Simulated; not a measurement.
Worked example: self-consistent single point of HfB2 (P6mm, 3 atoms in the cell) in the unnamed code.

Method of the run: PBE (plane waves, PAW; the unnamed code).

```
CELL_PARAMETERS angstrom
      1.57471    -2.72748     0.00000
      1.57471     2.72748     0.00000
      0.00000     0.00000     3.49044
ATOMIC_POSITIONS crystal
  Hf 0.00000 0.00000 0.01432
  B  0.33333 0.66667 0.50000
  B  0.66667 0.33333 0.50000
```

Reference input (self-consistent single point, DFT, PBE, plane waves, default PAW files): basis.ecutwfc = 420 eV; kpoints.mp_grid.grid = 12 12 10; hamiltonian.xc = pbe; hamiltonian.pseudopotentials = {kind: paw} (the program's default PAW files); scf.occupations.method = gaussian; scf.occupations.width = 0.1 eV. This run's input differs from it in these lines:

Input for the unnamed code:
```diff
@@ -12,3 +12,3 @@
 kpoints:
-  mp_grid: { grid: [12, 12, 10] }
+  mp_grid: { grid: [23, 23, 18] }
 hamiltonian:
@@ -17,3 +17,3 @@
 scf:
-  occupations: { method: gaussian, width: 0.1 }
+  occupations: { method: gaussian, width: 0.02 }
 output:
```

Output, abridged:

```
SCF iter   1: F=—  HF=-16036.195083 eV  |F-HF|=—  |Δ(HF+E_count)|=         —  Δρ=1.94e-3  dr2=1.84e-3  ethr=1.77e-3  ⟨swp⟩=4.5  Hψ=44734  notcnv=0
all-band conjugate gradients solve this SCF's bands
preconditioner: auto → none
SCF iter   2: F=—  HF=-16036.194716 eV  |F-HF|=—  |Δ(HF+E_count)|=   3.66e-4  Δρ=1.12e-3  dr2=7.25e-4  ethr=5.73e-6  ⟨swp⟩=2.0  Hψ=20082  notcnv=0  defer=3
SCF iter   3: F=—  HF=-16036.194561 eV  |F-HF|=—  |Δ(HF+E_count)|=   1.56e-4  Δρ=5.44e-4  dr2=1.38e-4  ethr=2.27e-6  ⟨swp⟩=2.1  Hψ=19697  notcnv=0  defer=6
SCF iter   4: F=—  HF=-16036.194484 eV  |F-HF|=—  |Δ(HF+E_count)|=   7.64e-5  Δρ=6.29e-5  dr2=1.11e-6  ethr=4.31e-7  ⟨swp⟩=2.0  Hψ=20118  notcnv=0  defer=6
SCF iter   5: F=—  HF=-16036.194478 eV  |F-HF|=—  |Δ(HF+E_count)|=   5.98e-6  Δρ=1.95e-5  dr2=1.11e-7  ethr=3.48e-9  ⟨swp⟩=2.0  Hψ=19188  notcnv=0  defer=6
SCF iter   6: F=-16036.194478 eV  HF=-16036.194478 eV  |F-HF|=1.25e-8  |Δ(HF+E_count)|=   1.69e-8  Δρ=7.40e-6  dr2=1.83e-8  ethr=3.13e-10  ⟨swp⟩=5.3  Hψ=50181  notcnv=0
SCF 1 converged in 6 iterations: F = -16036.194478 eV  dr2 = 1.83e-8
Free energy (F): -16036.194478 eV
Internal energy: -16036.194399 eV  (E = F + TS)
E sigma→0 (E₀):  -16036.194439 eV
Entropy (-TS):   -0.000079 eV (-0.026 meV/atom)
Fermi energy:    20.400878 eV
--- Forces (eV/Å), atoms counted from 1 ---
  atom   1  Hf     0.00000000     0.00000000    -0.75158099
  atom   2  B     -0.00000000     0.00000000     0.37576009
  atom   3  B      0.00000000     0.00000000     0.37576009
--- Stress (GPa, compression-positive) ---
       -0.662623       0.000000      -0.000000
        0.000000      -0.662623       0.000000
        0.000000       0.000000      -0.493626
  P = ⅓ Tr σ = -0.6063 GPa (-6.063 kbar)
  The stress holds the Pulay correction. Without it, at fixed plane waves, as pw.x and ABINIT print it: P = -0.7956 GPa
```

The run converged in 6 iterations. Against the reference run the free energy goes up by 1.1 meV/atom, the pressure hardly changes (-0.60 to -0.61 GPa) and the largest force moves little (0.757 to 0.752 eV/Å).

The starting cell has typed, rounded lattice constants, without a prior relaxation at this level. Its lattice was rescaled by up to half a per cent. One atom was moved a little off its site on purpose. The unnamed code's pressure includes its estimate of the finite-basis (Pulay) stress.
